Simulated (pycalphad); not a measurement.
Source of the numbers: pycalphad with the COST 507 light-alloy database (1999); pressure 1 atm. The data set is of 1999 and partly superseded. Diffusion is slow at the low end, where real alloys seldom reach equilibrium.

# Al-0.37Li-0.32Mg (at.%): equilibrium cooling sequence

```
T (K)  phases above  phases below
-----  ------------  ------------
932.2        liquid  fcc + liquid
929.1  fcc + liquid           fcc
```

Changes were sought between steps of 20 K, so a narrower field can be missed.
